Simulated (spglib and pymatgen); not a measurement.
**Tl5Se3 structure problem**

Space group P4/ncc, origin choice 1 (No. 130); a = b = 8.5945 Å, c = 12.8188 Å, α = β = γ = 90.00°

| atom | site | symmetry | x | y | z |
|---|---|---|---|---|---|
| Tl | 16g | 1 | 0.3531 | 0.3450 | 0.0978 |
| Tl | 4c | 4.. | 0.0000 | 0.5000 | 0.2443 |
| Se | 4c | 4.. | 0.5000 | 0.0000 | 0.0027 |
| Se | 8f | ..2 | 0.1581 | 0.1581 | 0.2500 |

Primitive lattice vectors (Å):
```
 8.5945   0.0000   0.0000
 0.0000   8.5945   0.0000
 0.0000   0.0000  12.8188
```

Q: Compute the reciprocal basis b1, b2, b3 (a_i·b_j = 2π δ_ij).

A: rows in 1/Å:
```
0.7311  0.0000  0.0000
0.0000  0.7311  0.0000
0.0000  0.0000  0.4902
```

Zone volume 0.2620 Å⁻³.

Q: How many irreducible k-points remain of a Γ-centred 3×3×2 mesh, with time reversal?

A: 6 of 18.

The structure is the DFT-relaxed one (GGA, GGA+U or r2SCAN) of Materials Project entry mp-21657. Worked out with spglib and pymatgen to 0.01 Å.
